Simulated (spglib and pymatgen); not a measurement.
Simulated powder pattern, Cu Kα, λ = 1.54184 Å (kinematic, ideal powder, no thermal factors, no anomalous dispersion; the 14 strongest lines at most, above 1 %, up to 2θ = 90°):

```csv
2θ (°),I/Imax (%)
22.46,20
31.97,100
39.42,25
45.84,34
51.62,10
56.98,38
66.84,20
71.49,5.6
76.02,16
80.46,8.4
84.84,6.7
89.19,2.9
```

Which structure gives this pattern?
A) LaScO3, Pnma (No. 62), a = 5.8035 Å, b = 8.1023 Å, c = 5.6851 Å, α = β = γ = 90.00°
B) LaPO4, P6₂22 (No. 180), a = b = 7.2181 Å, c = 6.4553 Å, α = β = 90.00°, γ = 120.00°
C) BaTiO3, C222₁ (No. 20), a = 5.7768 Å, b = 9.9505 Å, c = 14.0190 Å, α = β = γ = 90.00°
D) LaTiO3, Pm-3m (No. 221), a = b = c = 3.9589 Å, α = β = γ = 90.00°

D, LaTiO3, Pm-3m (No. 221), a = b = c = 3.9589 Å, α = β = γ = 90.00°

Other candidates: LaPO4, DFT-relaxed, Materials Project mp-8133; BaTiO3, DFT-relaxed, Materials Project mp-558125; LaScO3, DFT-relaxed, Materials Project mp-31116.

Structure: Materials Project mp-8020, relaxed with DFT. (spglib and pymatgen; tolerance 0.01 Å.)
